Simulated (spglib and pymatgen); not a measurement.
Simulated powder pattern, Fe Kα, λ = 1.93735 Å (kinematic, ideal powder, no thermal factors, no anomalous dispersion; the 14 strongest lines at most, above 1 %, up to 2θ = 90°):

```json
[
 {"2θ (°)": "19.90", "I/Imax (%)": "9.2"},
 {"2θ (°)": "27.12", "I/Imax (%)": "29"},
 {"2θ (°)": "35.91", "I/Imax (%)": "26"},
 {"2θ (°)": "39.59", "I/Imax (%)": "75"},
 {"2θ (°)": "40.44", "I/Imax (%)": "9.7"},
 {"2θ (°)": "41.39", "I/Imax (%)": "100"},
 {"2θ (°)": "51.69", "I/Imax (%)": "47"},
 {"2θ (°)": "57.88", "I/Imax (%)": "32"},
 {"2θ (°)": "67.01", "I/Imax (%)": "33"},
 {"2θ (°)": "67.60", "I/Imax (%)": "8.9"},
 {"2θ (°)": "74.20", "I/Imax (%)": "14"},
 {"2θ (°)": "76.12", "I/Imax (%)": "16"},
 {"2θ (°)": "81.28", "I/Imax (%)": "25"},
 {"2θ (°)": "89.40", "I/Imax (%)": "8.3"}
]
```

Problem. Which structure gives this pattern?
A. SrAl2, Imma (No. 74), a = 4.8080 Å, b = 7.9219 Å, c = 7.9053 Å, α = β = γ = 90.00°
B. Sr2Si, Pnma (No. 62), a = 8.1075 Å, b = 5.1525 Å, c = 9.5940 Å, α = β = γ = 90.00°
C. SrO, Fm-3m (No. 225), a = b = c = 5.1676 Å, α = β = γ = 90.00°
D. SrAl4, I4/mmm (No. 139), a = b = 4.4442 Å, c = 11.2101 Å, α = β = γ = 90.00°

Solution. D, SrAl4, I4/mmm (No. 139), a = b = 4.4442 Å, c = 11.2101 Å, α = β = γ = 90.00°

Other candidates: SrO, DFT-relaxed, Materials Project mp-2472; Sr2Si, DFT-relaxed, Materials Project mp-1106; SrAl2, DFT-relaxed, Materials Project mp-22318.

Structure: Materials Project mp-2775, relaxed with DFT. Worked out with spglib and pymatgen to 0.01 Å.
